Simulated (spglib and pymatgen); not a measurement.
**Cs2KInF6: a form to analyse**

Space group Fm-3m (No. 225); a = 9.453 Å, b = 9.453 Å, c = 9.453 Å, α = 90.00°, β = 90.00°, γ = 90.00°

```json
[
 {"atom": "K", "site": "4b", "symmetry": "m-3m", "x": "0.5000", "y": "0.5000", "z": "0.5000"},
 {"atom": "Cs", "site": "8c", "symmetry": "-43m", "x": "0.2500", "y": "0.2500", "z": "0.2500"},
 {"atom": "In", "site": "4a", "symmetry": "m-3m", "x": "0.0000", "y": "0.0000", "z": "0.0000"},
 {"atom": "F", "site": "24e", "symmetry": "4m.m", "x": "0.0000", "y": "0.0000", "z": "0.2240"}
]
```

With the formal charges Cs +1, K +1, In +3, F -1, give the electrostatic site potentials and the Ewald energy per formula unit.

Ewald energy -87.08 eV per Cs2KInF6 (-8401 kJ/mol). Potentials: K (4b) -10.97 V, Cs (8c) -8.15 V, In (4a) -27.60 V, F (24e) 10.68 V (zero of potential: the cell average). This is the point-charge term alone, without repulsion, polarisation or covalency.

Coordinates from mp-989639 of the Materials Project (computed, not measured). By spglib and pymatgen, symprec 0.01 Å.
